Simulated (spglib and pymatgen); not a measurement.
BiPb in P-6m2

```cif
data_BiPb
_chemical_formula_sum 'Bi1 Pb1'
_space_group_name_H-M_alt 'P-6m2'
_space_group_IT_number 187
_space_group_name_Hall 'P -6 2'
_cell_length_a 3.48852
_cell_length_b 3.48852
_cell_length_c 5.91581
_cell_angle_alpha 90.000
_cell_angle_beta 90.000
_cell_angle_gamma 120.000
loop_
_atom_site_label
_atom_site_type_symbol
_atom_site_symmetry_multiplicity
_atom_site_Wyckoff_symbol
_atom_site_fract_x
_atom_site_fract_y
_atom_site_fract_z
_atom_site_occupancy
Bi1 Bi 1 b 0.00000 0.00000 0.50000 1
Pb1 Pb 1 e 0.66667 0.33333 0.00000 1
```

Problem. What layers does a cut along (110) meet, and what is the surface unit cell?

Solution. Surface mesh 5.916 Å × 6.042 Å, angle 90.0°, area 35.75 Å². The stacking repeats (up to a lateral shift) every 1.744 Å. Layers (atoms within 0.1 Å grouped), per mesh:

```csv
layer,height (Å),atoms,gap to next (Å)
1,0.00,Bi Pb,1.74
```

Coordinates from mp-1227326 of the Materials Project (computed, not measured). Analysis: spglib and pymatgen, 0.01 Å.
